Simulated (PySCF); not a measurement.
PySCF input file for Zn(Me)(SiH3) (CH6SiZn), SMILES [CH3][Zn][SiH3], KT2/pcSseg-1. Geometry: B3LYP-D3(BJ)/def2-SVP.

```python
import numpy as np
from pyscf import gto, scf, dft
from pyscf.prop.nmr import rks as nmr

mol = gto.M(
    atom='''
    Zn   -0.00000000    0.00000000   -0.41921453
    C     0.00000000   -0.00000000   -2.38326305
    H    -0.62499456   -0.81693011   -2.78123482
    H     1.01997951   -0.13279612   -2.78123482
    H    -0.39498494    0.94972622   -2.78123482
    Si    0.00000000   -0.00000000    1.97147493
    H     1.38120402    0.12298439    2.53968986
    H    -0.58409440   -1.25764997    2.53968986
    H    -0.79710963    1.13466558    2.53968985
    ''',
    basis='pcSseg-1',
    charge=0,
    spin=0,
    max_memory=1600,
    verbose=3,
)
mf = dft.RKS(mol, xc='kt2')
mf.grids.level = 3
mf.conv_tol = 1e-10
mf.max_cycle = 100
mf.kernel()
n = nmr.NMR(mf)
n.verbose = 2
n.max_cycle_cphf = 60
sigma = n.kernel()
print('atom   isotropic/ppm   span/ppm')
for i, s in enumerate(sigma):
    w = np.linalg.eigvalsh((s + s.T) / 2)
    print(f'{mol.atom_symbol(i):2s}{i + 1:3d} {w.mean():14.3f} {w[2] - w[0]:11.3f}')
```

It prints:

```
converged SCF energy = -2121.39459048357
atom   isotropic/ppm   span/ppm
Zn  1       1486.557    1511.969
C   2        187.166      21.800
H   3         31.292      12.509
H   4         31.292      12.509
H   5         31.292      12.509
Si  6        501.584       6.574
H   7         28.275       8.958
H   8         28.275       8.958
H   9         28.275       8.958
```

Self-consistency was reached.
